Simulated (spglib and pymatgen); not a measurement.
Simulated powder pattern, Cu Kα1, λ = 1.54056 Å (kinematic, ideal powder, no thermal factors, no anomalous dispersion; the 14 strongest lines at most, above 1 %, up to 2θ = 90°):

```tsv
2θ (°)	I/Imax (%)
26.09	25
30.81	100
31.20	58
36.82	13
40.81	19
44.42	34
48.75	9.2
49.14	11
54.79	20
55.03	23
64.19	19
68.17	8.5
73.10	10
89.32	11
```

Task: Pick the candidate that matches the pattern.
A. BaTcO3, P6₃/mmc (No. 194), a = b = 5.7989 Å, c = 13.9512 Å, α = β = 90.00°, γ = 120.00°
B. Nd2Tc2O7, Fd-3m, origin choice 1 (No. 227), a = b = c = 10.4520 Å, α = β = γ = 90.00°
C. Ba3CrO5, I4/mcm (No. 140), a = b = 7.3335 Å, c = 11.7473 Å, α = β = γ = 90.00°
D. BaTiO3, C222₁ (No. 20), a = 5.7768 Å, b = 9.9505 Å, c = 14.0190 Å, α = β = γ = 90.00°

Result: A, BaTcO3, P6₃/mmc (No. 194), a = b = 5.7989 Å, c = 13.9512 Å, α = β = 90.00°, γ = 120.00°

Other candidates: BaTiO3, DFT-relaxed, Materials Project mp-558125; Nd2Tc2O7, DFT-relaxed, Materials Project mp-1191821; Ba3CrO5, DFT-relaxed, Materials Project mp-19197.

The structure is the DFT-relaxed one (GGA, GGA+U or r2SCAN) of Materials Project entry mp-555174. By spglib and pymatgen, symprec 0.01 Å.
